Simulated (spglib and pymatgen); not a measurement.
## MgSc: one structure

An unreduced description of a crystal follows.

```xyz
4
Lattice="0.0000 3.3628 0.0000 5.1987 -3.3628 0.0000 5.1987 -3.3628 -5.3489" Properties=species:S:1:pos:R:3 pbc="T T T"
Mg     5.1619    -2.3726    -0.6673
Mg     7.7613    -2.3726    -2.7490
Sc     2.5626    -0.6912    -0.0818
Sc     5.1619    -0.6912    -3.3345
```

Find the space group, the conventional cell and the occupied Wyckoff positions.

Orthorhombic, point group mmm, Pearson symbol oP4; the primitive cell holds 4 atoms. Sites, in one of the equivalent choices of origin:

Space group Pmma (No. 51); a = 5.199 Å, b = 3.363 Å, c = 5.349 Å, α = 90.00°, β = 90.00°, γ = 90.00°

```csv
atom,site,symmetry,x,y,z
Mg,2f,mm2,0.2500,0.5000,0.1946
Sc,2e,mm2,0.2500,0.0000,0.6960
```

The structure is the DFT-relaxed one (GGA, GGA+U or r2SCAN) of Materials Project entry mp-1185947. Analysis: spglib and pymatgen, 0.01 Å.
